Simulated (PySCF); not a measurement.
Gas-phase reaction: SiI2 + 4 HI = 3 I2 + SiH4

Computed with PySCF and rigid-rotor harmonic-oscillator thermochemistry at 1 bar. 'Table' is the NASA 1993 thermochemical table (part measured, part estimated). After a fit of one offset per element over all species, the range-separated, M06-2X, PBE0/def2-QZVP and CCSD(T)/def2-TZVPP enthalpies, where run, lie to one side of the table for I2 (+16 kJ/mol): a fault of the table's entry, another state or a shared error of the levels is possible; this was not checked at source. † marks an energy on the PBE0/def2-TZVP geometry and frequencies. MP2 freezes the core. All species are closed-shell singlets. I: scalar-relativistic def2 core potential, no spin-orbit coupling. MP2 isn't extrapolated to the basis-set limit; its ΔH°(298 K) is 78.4 kJ in def2-SVP and 73.7 kJ in def2-TZVPP. The harmonic model lacks anharmonicity and excited electronic states, which grow with temperature; levels with a mode under 35 cm⁻¹ are left out. Soft modes under 120 cm⁻¹ make the harmonic entropy rough for SiI2. The table's entry may be an old estimate for SiI2 (not checked at source).

```
level            ΔH°(298 K), kJ  minus table  ΔG°(600 K), kJ
---------------  --------------  -----------  --------------
table                      23.7            -           121.4
BLYP/def2-TZVP†            37.5         13.8           136.5
HF/def2-TZVP†              25.4          1.7           124.4
MP2/def2-SVP†              78.4         54.7           177.4
PBE0/def2-SVP†             59.3         35.6           158.3
LDA/def2-TZVP†             47.4         23.7           146.4
```
